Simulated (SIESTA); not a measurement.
**Input and output of a self-consistent single point for FeO (Fm-3m, 4 atoms in the cell) (SIESTA)**

Method of the run: GGA PBE, numerical atomic orbitals DZP, PseudoDojo PBE standard norm-conserving potentials (rewritten from UPF to PSML) in SIESTA.

Input:

```
# files in the folder: Fe.psml O.psml (PseudoDojo PBE standard)
SystemName  FeO
SystemLabel feo

NumberOfAtoms                4
NumberOfSpecies              2
%block ChemicalSpeciesLabel
  1 26 Fe
  2 8 O
%endblock ChemicalSpeciesLabel
LatticeConstant              1.0 Ang
%block LatticeVectors
     4.343856000    2.171928000    2.171928000
     2.171928000    4.343856000    2.171928000
     2.171928000    2.171928000    4.343856000
%endblock LatticeVectors
AtomicCoordinatesFormat      ScaledCartesian
%block AtomicCoordinatesAndAtomicSpecies
     0.000000000    0.000000000    0.000000000  1
     4.343856000    4.343856000    4.343856000  1
     2.171928000    2.171928000    2.171928000  2
     6.515784000    6.515784000    6.515784000  2
%endblock AtomicCoordinatesAndAtomicSpecies

XC.functional                GGA
XC.authors                   PBE
PAO.BasisSize                DZP
PAO.EnergyShift              0.01 Ry
MeshCutoff                   400 Ry
%block kgrid.MonkhorstPack
    7   0   0  0.0
    0   7   0  0.0
    0   0   7  0.0
%endblock kgrid.MonkhorstPack
OccupationFunction           FD
ElectronicTemperature        0.02 eV
Spin                         polarized
%block DM.InitSpin
  1 +4.00
  2 -4.00
  3 +0.00
  4 +0.00
%endblock DM.InitSpin

MaxSCFIterations             150
SCF.Mixer.Method             Pulay
SCF.Mixer.Weight             0.1
SCF.Mixer.History            8
SCF.DM.Tolerance             1.0E-04
Diag.ParallelOverK           true
WriteForces                  true
Charge.Mulliken              end
```

Output, abridged:

```
reinit: Reading from file input.fdf

reinit: System Name: FeO
reinit: System Label: feo

NOTE on units for spin output:
{S} is the spin magnetic moment, in units of the Bohr magneton,
assuming a g-factor for the electron spin of exactly 2.
The spin magnetic moment is then numerically equal to the charge inbalance,
in units of electrons, between the spin-up and -down channels.

coor:   Atomic-coordinates input format  =     Cartesian coordinates
coor:                                          (in units of alat)

siesta: Atomic coordinates (Bohr) and species
siesta:      0.00000   0.00000   0.00000  1        1
siesta:      8.20870   8.20870   8.20870  1        2
siesta:      4.10435   4.10435   4.10435  2        3
siesta:     12.31305  12.31305  12.31305  2        4

siesta: System type = bulk

initatomlists: Number of atoms, orbitals, and projectors:      4    64    62

siesta: ******************** Simulation parameters ****************************
redata: Spin configuration                          = collinear
redata: Time-Reversal Symmetry                      = T
redata: Number of Atomic Species                    =        2
redata: Mesh Cutoff                                 =   400.0000 Ry
redata: Net charge of the system                    =     0.0000 |e|
redata: Min. number of SCF Iter                     =        0
redata: Max. number of SCF Iter                     =      150
redata: SCF convergence failure will abort job
redata: SCF mix quantity                            = Hamiltonian
redata: Mix DM or H after convergence               =   F
redata: Recompute H after scf cycle                 =   F
redata: Mix DM in first SCF step                    =   T
redata: No kicks to SCF
redata: DM Mixing Weight for Kicks                  =     0.5000
redata: Require Harris convergence for SCF          =   F
redata: Harris energy tolerance for SCF             =     0.000100 eV
   [... lines left out ...]
diag: Used triangular part                          = Lower
diag: Absolute tolerance                            =  0.100E-15
diag: Orthogonalization factor                      =  0.100E-05
diag: Memory factor                                 =  1.0000

superc: Internal auxiliary supercell:     7 x     7 x     7  =     343
superc: Number of atoms, orbitals, and projectors:   1372  21952  21266

                        Single-point calculation

superc: Internal auxiliary supercell:     7 x     7 x     7  =     343
superc: Number of atoms, orbitals, and projectors:   1372  21952  21266

outcell: Unit cell vectors (Ang):
        4.343856    2.171928    2.171928
        2.171928    4.343856    2.171928
        2.171928    2.171928    4.343856

outcell: Cell vector modules (Ang)   :    5.320115    5.320115    5.320115
outcell: Cell angles (23,13,12) (deg):     33.5573     33.5573     33.5573
outcell: Cell volume (Ang**3)        :     40.9823
new_DM -- step:     1
Initializing Density Matrix...

Attempting to read DM from file... Failed...
DM filled with atomic data (user-defined):

InitMesh: MESH = 64 x 64 x 64 = 262144
InitMesh: Mesh cutoff (required, used) =   400.000   449.958 Ry

stepf: Fermi-Dirac step function
        iscf     Eharris(eV)        E_KS(eV)     FreeEng(eV)     dDmax    Ef(eV) dHmax(eV)
   scf:    1    -7684.874736    -7705.768298    -7705.772483  0.417678 -0.573126 13.609187
     spin moment: {S} , |S| = {        0.0        0.0   -0.00000 }    -0.00000
   scf:    2    -7720.182319    -7713.730498    -7713.736227  0.178280 -1.243867  8.312462
     spin moment: {S} , |S| = {        0.0        0.0   -0.00000 }    -0.00000
   scf:    3    -7719.064749    -7718.031369    -7718.036138  0.126772 -2.440778  0.856554
     spin moment: {S} , |S| = {        0.0        0.0    0.00000 }     0.00000
   scf:    4    -7717.897572    -7717.967215    -7717.971938  0.025716 -2.298884  1.282159
     spin moment: {S} , |S| = {        0.0        0.0    0.00000 }     0.00000
   scf:    5    -7718.147670    -7718.094614    -7718.100102  0.093456 -2.799879  0.245769
     spin moment: {S} , |S| = {        0.0        0.0    0.00000 }     0.00000
   scf:    6    -7718.097237    -7718.097416    -7718.103692  0.025739 -2.697035  0.374660
   [... lines left out ...]
   scf:   11    -7718.105624    -7718.105557    -7718.112087  0.001449 -2.800119  0.022789
     spin moment: {S} , |S| = {        0.0        0.0    0.00008 }     0.00008
   scf:   12    -7718.105317    -7718.105371    -7718.111987  0.004299 -2.791919  0.011327
     spin moment: {S} , |S| = {        0.0        0.0   -0.00001 }    -0.00001
   scf:   13    -7718.104856    -7718.105043    -7718.111695  0.004582 -2.789797  0.018710
     spin moment: {S} , |S| = {        0.0        0.0   -0.00000 }    -0.00000
   scf:   14    -7718.107064    -7718.105647    -7718.112117  0.010756 -2.795509  0.001993
     spin moment: {S} , |S| = {        0.0        0.0   -0.00000 }    -0.00000
   scf:   15    -7718.105600    -7718.105620    -7718.112121  0.000983 -2.794932  0.000338
     spin moment: {S} , |S| = {        0.0        0.0    0.00000 }     0.00000
   scf:   16    -7718.105626    -7718.105623    -7718.112121  0.000099 -2.795020  0.000261
     spin moment: {S} , |S| = {        0.0        0.0   -0.00000 }    -0.00000
SCF Convergence by DM+H criterion
max |DM_out - DM_in|         :     0.0000994186
max |H_out - H_in|      (eV) :     0.0002610081
SCF cycle converged after 16 iterations

Using DM_out to compute the final energy and forces

siesta: E_KS(eV) =            -7718.1056

siesta: E_KS - E_eggbox =     -7718.1056

siesta: Atomic forces (eV/Ang):
     1   -0.000000    0.000000   -0.000000
     2    0.000000    0.000000   -0.000000
     3   -0.000001   -0.000001   -0.000001
     4    0.000001    0.000001    0.000001
   Tot    0.000000   -0.000000   -0.000000
   Max    0.000001
   Res    0.000000    sqrt( Sum f_i^2 / 3N )
   Max    0.000001    constrained

Stress tensor Voigt[x,y,z,yz,xz,xy] (kbar):       79.00       79.00       79.00      -28.87      -28.87      -28.87
(Free)E + p*V (eV/cell)    -7720.1328
Target enthalpy (eV/cell)    -7718.1121

siesta: Program's energy decomposition (eV):
siesta: Ebs     =     -1301.063573
siesta: Eions   =     11156.622563
siesta: Ena     =      1353.747308
siesta: Ekin    =      3767.728810
siesta: Enl     =      -537.718974
siesta: Eso     =         0.000000
siesta: Edftu   =         0.000000
siesta: DEna    =        50.867942
siesta: DUscf   =         1.507746
siesta: DUext   =         0.000000
siesta: Ex      =     -1132.244518
siesta: Ec      =       -65.371374
siesta: Exc     =     -1197.615892
siesta: Eharris =     -7718.105626
siesta: Etot    =     -7718.105623
siesta: FreeEng =     -7718.112121

siesta: Stress tensor (static) (eV/Ang**3):
siesta:     0.049306   -0.018018   -0.018018
siesta:    -0.018018    0.049306   -0.018018
siesta:    -0.018018   -0.018018    0.049306

siesta: Cell volume =         40.982294 Ang**3

siesta: Pressure (static):
siesta:                Solid            Molecule  Units
siesta:          -0.00053701         -0.00053701  Ry/Bohr**3
siesta:          -0.04930585         -0.04930591  eV/Ang**3
siesta:         -78.99668001        -78.99678328  kBar

mulliken: Atomic and Orbital Populations:

mulliken: Spin UP

Species: Fe
Atom  Qatom  Qorb
               3s      4s      4s      3py     3pz     3px     4py     4pz
   [... lines left out ...]

mulliken: Qtot =       22.000

mulliken: Spin DOWN

Species: Fe
Atom  Qatom  Qorb
               3s      4s      4s      3py     3pz     3px     4py     4pz
               4px     3dxy    3dyz    3dz2    3dxz    3dx2-y2 3dxy    3dyz
               3dz2    3dxz    3dx2-y2
   1  5.889   1.004   0.401  -0.145   1.005   1.005   1.005   0.099   0.099
              0.099   0.398   0.398   0.167   0.398   0.167  -0.061  -0.061

             -0.014  -0.061  -0.014
   2  9.523   0.997   0.434  -0.153   1.004   1.004   1.004   0.114   0.114
              0.114   0.960   0.960   0.918   0.960   0.918   0.017   0.017

              0.061   0.017   0.061

Species: O
Atom  Qatom  Qorb
               2s      2s      2py     2pz     2px     2py     2pz     2px
               3Pdxy   3Pdyz   3Pdz2   3Pdxz   3Pdx2-y2
   3  3.294   0.865   0.014   0.869   0.869   0.869  -0.072  -0.072  -0.072
              0.006   0.006   0.003   0.006   0.003
   4  3.294   0.865   0.014   0.869   0.869   0.869  -0.072  -0.072  -0.072
              0.006   0.006   0.003   0.006   0.003

mulliken: Qtot =       22.000

Mulliken Atomic Populations:
Atom #   charge [q] valence [e]      Sz [e]  Species
     1     0.588482   15.411518    3.634191  Fe
     2     0.588482   15.411518   -3.634191  Fe
     3    -0.588482    6.588482   -0.000000  O
     4    -0.588482    6.588482   -0.000000  O
 Total     0.000000               -0.000000
```

The run converged in 16 iterations.

The starting cell has typed, rounded lattice constants, without a prior relaxation at this level. Its lattice was rescaled by a random factor within 2.5 % of one. The magnetic order is the one reached from the typed start; others were not searched systematically. Values carry the incompleteness of an atom-centred basis. With a pressure of about -8 GPa the cell is away from its equilibrium volume at this level.

Cost on one core of a shared machine: roughly 2 min.
